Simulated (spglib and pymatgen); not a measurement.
```cif
data_Cs4
_chemical_formula_sum 'Cs4'
_space_group_name_H-M_alt 'Pbcm'
_space_group_IT_number 57
_space_group_name_Hall '-P 2c 2b'
_cell_length_a 5.47713
_cell_length_b 9.90288
_cell_length_c 9.20709
_cell_angle_alpha 90.000
_cell_angle_beta 90.000
_cell_angle_gamma 90.000
loop_
_atom_site_label
_atom_site_type_symbol
_atom_site_symmetry_multiplicity
_atom_site_Wyckoff_symbol
_atom_site_fract_x
_atom_site_fract_y
_atom_site_fract_z
_atom_site_occupancy
Cs1 Cs 4 d 0.26463 0.39301 0.25000 1
```

Question: Which lines does a powder of this crystal give with Co Kα radiation (λ = 1.79026 Å)?

Answer: Simulated powder pattern, Co Kα, λ = 1.79026 Å (kinematic, ideal powder, no thermal factors, no anomalous dispersion; the 30 strongest lines at most, above 1 %, up to 2θ = 90°):

| 2θ (°) | I/Imax (%) | hkl |
|---|---|---|
| 21.53 | 42 | (110) |
| 22.42 | 50 | (002) |
| 23.69 | 83 | (021) |
| 24.31 | 100 | (111) |
| 31.28 | 34 | (112) |
| 36.92 | 23 | (130) |
| 38.16 | 13 | (200) |
| 38.68 | 9.2 | (131) |
| 40.14 | 21 | (023) |
| 40.53 | 27 | (113) |
| 42.39 | 7.8 | (040) |
| 43.62 | 29 | (132) |
| 44.71 | 16 | (202) |
| 45.41 | 29 | (221) |
| 45.77 | 7.8 | (004) |
| 48.48 | 11 | (042) |
| 51.11 | 8.7 | (114) |
| 56.58 | 15 | (223) |
| 58.34 | 6.0 | (240) |
| 58.72 | 14 | (151)+(300) |
| 60.20 | 11 | (134) |
| 61.05 | 7.5 | (311) |
| 61.06 | 6.4 | (204) |
| 62.48 | 5.9 | (025) |
| 62.77 | 7.4 | (115) |
| 63.30 | 9.4 | (242) |
| 68.41 | 9.0 | (153) |
| 72.75 | 6.1 | (332) |
| 75.62 | 6.7 | (225) |
| 86.00 | 6.5 | (334)+(402) |

Coordinates from mp-1012110 of the Materials Project (computed, not measured). Worked out with spglib and pymatgen to 0.01 Å.
